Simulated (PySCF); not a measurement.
Gas-phase reaction: N2 + 2 SiH2(NH2)2 + 2 NH2 ⇌ 2 Si(NH2)4

Energies from PySCF (xtb for GFN2), thermal terms from the rigid-rotor harmonic-oscillator model, ideal gas at 1 bar. † marks an energy on the PBE0/def2-TZVP geometry and frequencies; other levels use their own. Open shells (unrestricted): NH2 (multiplicity 2); the rest are closed-shell singlets. GFN2 has no spin-polarisation term. SiH2(NH2)2, Si(NH2)4: computed as isolated molecules; such fragments, hydroxides, amides, oligomers or adducts are transient or little studied in the gas.

```json
[
 {"level": "BLYP/def2-TZVP†", "ΔH°(298 K), kJ": "-697"},
 {"level": "GFN2-xTB", "ΔH°(298 K), kJ": "(withheld)"},
 {"level": "PBE/def2-TZVP†", "ΔH°(298 K), kJ": "-788"},
 {"level": "PBE0/def2-TZVP", "ΔH°(298 K), kJ": "-804"},
 {"level": "r2SCAN/def2-TZVP†", "ΔH°(298 K), kJ": "(withheld)"},
 {"level": "ωB97M-V/def2-TZVP†", "ΔH°(298 K), kJ": "(withheld)"}
]
```

Q: What belongs in the gaps?

A: 
- GFN2-xTB, ΔH°(298 K), kJ: -947
- r2SCAN/def2-TZVP†, ΔH°(298 K), kJ: -800
- ωB97M-V/def2-TZVP†, ΔH°(298 K), kJ: -818
